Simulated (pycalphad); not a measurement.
Source of the numbers: pycalphad with the COST 507 light-alloy database (1999); pressure 1 atm. The database dates from 1999; later assessments differ in places, in temperatures and in the compounds included. Kinetics are ignored, which matters at the lower temperatures.

Molar enthalpy of Mg-42.94Cu (wt.%) in equilibrium (SER reference):

```
T (°C)  H (kJ/mol)          phases
------  ----------  --------------
777          25.56          LIQUID
737          24.24          LIQUID
697          22.91          LIQUID
657          21.59          LIQUID
617          20.29          LIQUID
577          19.01          LIQUID
557          18.39          LIQUID
537          17.77          LIQUID
497          12.97  LIQUID + CUMG2
477           5.87  CUMG2 + HCP_A3
457           5.29  CUMG2 + HCP_A3
417           4.13  CUMG2 + HCP_A3
377           2.99  CUMG2 + HCP_A3
337           1.86  CUMG2 + HCP_A3
297           0.75  CUMG2 + HCP_A3
257          -0.35  CUMG2 + HCP_A3
217          -1.43  CUMG2 + HCP_A3
177          -2.50  CUMG2 + HCP_A3
137          -3.55  CUMG2 + HCP_A3
97           -4.58  CUMG2 + HCP_A3
```

Cooling from 537 °C to 477 °C, across the freezing range, releases 11.9 kJ/mol, or 360 J/g. The slope is 31 J/(mol K) in the liquid and 29 J/(mol K) just below the solidus, where it includes any heat of precipitation. Liquidus 534 °C, solidus 487 °C. Changes were sought between steps of 20 K, so a narrower field can be missed.

Database names, with the compositions (at.%) that they take in these runs: CUMG2: Mg 67 Cu 33. HCP_A3 is hcp.
